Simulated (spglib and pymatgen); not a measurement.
```cif
data_Mn2Mo2O12Te2
_chemical_formula_sum 'Mn2 Te2 Mo2 O12'
_space_group_name_H-M_alt 'P-421m'
_space_group_IT_number 113
_space_group_name_Hall 'P -4 2ab'
_cell_length_a 5.30361
_cell_length_b 5.30361
_cell_length_c 9.28708
_cell_angle_alpha 90.000
_cell_angle_beta 90.000
_cell_angle_gamma 90.000
loop_
_atom_site_label
_atom_site_type_symbol
_atom_site_symmetry_multiplicity
_atom_site_Wyckoff_symbol
_atom_site_fract_x
_atom_site_fract_y
_atom_site_fract_z
_atom_site_occupancy
Mn1 Mn 2 a 0.00000 0.00000 0.00000 1
Te1 Te 2 c 0.50000 0.00000 0.24416 1
Mo1 Mo 2 c 0.00000 0.50000 0.30861 1
O1 O 4 e 0.18581 0.31419 0.42090 1
O2 O 4 e 0.21851 0.71851 0.20622 1
O3 O 4 e 0.30812 0.19188 0.10704 1
```

Problem. List the strongest reflections for Ag Kα radiation (λ = 0.560885 Å).

Solution. Simulated powder pattern, Ag Kα, λ = 0.560885 Å (kinematic, ideal powder, no thermal factors, no anomalous dispersion; the 30 strongest lines at most, above 1 %, up to 2θ = 30°):

```json
[
 {"2θ (°)": "3.46", "I/Imax (%)": "6.5", "hkl": "(001)"},
 {"2θ (°)": "6.92", "I/Imax (%)": "25", "hkl": "(002)"},
 {"2θ (°)": "8.58", "I/Imax (%)": "46", "hkl": "(110)"},
 {"2θ (°)": "9.21", "I/Imax (%)": "23", "hkl": "(102)"},
 {"2θ (°)": "9.25", "I/Imax (%)": "20", "hkl": "(111)"},
 {"2θ (°)": "11.03", "I/Imax (%)": "100", "hkl": "(112)"},
 {"2θ (°)": "12.04", "I/Imax (%)": "7.4", "hkl": "(103)"},
 {"2θ (°)": "12.14", "I/Imax (%)": "25", "hkl": "(200)"},
 {"2θ (°)": "13.49", "I/Imax (%)": "5.5", "hkl": "(113)"},
 {"2θ (°)": "13.88", "I/Imax (%)": "5.6", "hkl": "(004)"},
 {"2θ (°)": "13.99", "I/Imax (%)": "15", "hkl": "(202)"},
 {"2θ (°)": "15.15", "I/Imax (%)": "6.1", "hkl": "(104)"},
 {"2θ (°)": "15.26", "I/Imax (%)": "5.7", "hkl": "(212)"},
 {"2θ (°)": "16.01", "I/Imax (%)": "16", "hkl": "(203)"},
 {"2θ (°)": "17.13", "I/Imax (%)": "6.8", "hkl": "(213)"},
 {"2θ (°)": "17.20", "I/Imax (%)": "27", "hkl": "(220)"},
 {"2θ (°)": "18.41", "I/Imax (%)": "7.6", "hkl": "(105)"},
 {"2θ (°)": "18.48", "I/Imax (%)": "16", "hkl": "(204)"},
 {"2θ (°)": "18.56", "I/Imax (%)": "8.9", "hkl": "(222)"},
 {"2θ (°)": "19.25", "I/Imax (%)": "7.4", "hkl": "(310)"},
 {"2θ (°)": "19.40", "I/Imax (%)": "5.4", "hkl": "(115)"},
 {"2θ (°)": "19.46", "I/Imax (%)": "12", "hkl": "(214)"},
 {"2θ (°)": "20.48", "I/Imax (%)": "38", "hkl": "(312)"},
 {"2θ (°)": "22.11", "I/Imax (%)": "11", "hkl": "(215)"},
 {"2θ (°)": "22.17", "I/Imax (%)": "7.3", "hkl": "(224)"},
 {"2θ (°)": "24.42", "I/Imax (%)": "7.4", "hkl": "(400)"},
 {"2θ (°)": "25.17", "I/Imax (%)": "6.9", "hkl": "(107)"},
 {"2θ (°)": "26.87", "I/Imax (%)": "7.2", "hkl": "(332)"},
 {"2θ (°)": "27.36", "I/Imax (%)": "7.9", "hkl": "(420)"},
 {"2θ (°)": "28.03", "I/Imax (%)": "8.7", "hkl": "(217)"}
]
```

Coordinates from mp-1105362 of the Materials Project (computed, not measured). Analysis: spglib and pymatgen, 0.01 Å.
